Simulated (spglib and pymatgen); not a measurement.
Space group Fm-3m (No. 225); a = b = c = 8.962 Å, α = β = γ = 90.00°

| atom | site | symmetry | x | y | z |
|---|---|---|---|---|---|
| Cs | 8c | -43m | 0.2500 | 0.2500 | 0.2500 |
| Li | 4b | m-3m | 0.5000 | 0.5000 | 0.5000 |
| Y | 4a | m-3m | 0.0000 | 0.0000 | 0.0000 |
| F | 24e | 4m.m | 0.0000 | 0.0000 | 0.2467 |

### Question
Expand the sites to the full conventional cell.

### Answer
40 atoms, in fractional coordinates:

```csv
atom,x,y,z
Cs,0.2500,0.2500,0.2500
Cs,0.2500,0.2500,0.7500
Cs,0.2500,0.7500,0.2500
Cs,0.2500,0.7500,0.7500
Cs,0.7500,0.2500,0.2500
Cs,0.7500,0.2500,0.7500
Cs,0.7500,0.7500,0.2500
Cs,0.7500,0.7500,0.7500
Li,0.0000,0.0000,0.5000
Li,0.0000,0.5000,0.0000
Li,0.5000,0.0000,0.0000
Li,0.5000,0.5000,0.5000
Y,0.0000,0.0000,0.0000
Y,0.0000,0.5000,0.5000
Y,0.5000,0.0000,0.5000
Y,0.5000,0.5000,0.0000
F,0.0000,0.0000,0.2467
F,0.0000,0.0000,0.7533
F,0.0000,0.2467,0.0000
F,0.0000,0.2533,0.5000
F,0.0000,0.5000,0.2533
F,0.0000,0.5000,0.7467
F,0.0000,0.7467,0.5000
F,0.0000,0.7533,0.0000
F,0.2467,0.0000,0.0000
F,0.2467,0.5000,0.5000
F,0.2533,0.0000,0.5000
F,0.2533,0.5000,0.0000
F,0.5000,0.0000,0.2533
F,0.5000,0.0000,0.7467
F,0.5000,0.2467,0.5000
F,0.5000,0.2533,0.0000
F,0.5000,0.5000,0.2467
F,0.5000,0.5000,0.7533
F,0.5000,0.7467,0.0000
F,0.5000,0.7533,0.5000
F,0.7467,0.0000,0.5000
F,0.7467,0.5000,0.0000
F,0.7533,0.0000,0.0000
F,0.7533,0.5000,0.5000
```

Structure: Materials Project mp-1110969, relaxed with DFT. (spglib and pymatgen; tolerance 0.01 Å.)
